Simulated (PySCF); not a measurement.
Series: H2E=E'H2. Isolated molecules, 0 K electronic values unless said otherwise. One relaxed conformer stands for each flexible species; it need not be the lowest. Strings in code marks are SMILES.

Method: PBE-D3(BJ)/def2-TZVP // CAM-B3LYP-D3(BJ)/def2-TZVP in PySCF 2.14.0. All candidates: neutral, multiplicity 1. Excitations are Tamm–Dancoff values on a coarser integration grid. The basis has no diffuse functions, so Rydberg states are missing or too high.

```
Quantity                                        Value
-------------------------------------------  --------
HOMO–LUMO gap                                 4.86 eV
brightest of the four lowest singlets (TDA)   5.75 eV
HOMO                                         -6.23 eV
```

### Question
Say which member has these values.
A) `[NH2][AlH2]`
B) `[NH2][GaH2]`
C) `[CH2]=[SnH2]`
D) `[SiH2]=[SiH2]`

### Answer
A, `[NH2][AlH2]`. The others give `[SiH2]=[SiH2]`: 2.70 eV, 4.47 eV, -5.25 eV; `[CH2]=[SnH2]`: 2.95 eV, 4.89 eV, -5.24 eV; `[NH2][GaH2]`: 4.61 eV, 5.72 eV, -6.09 eV
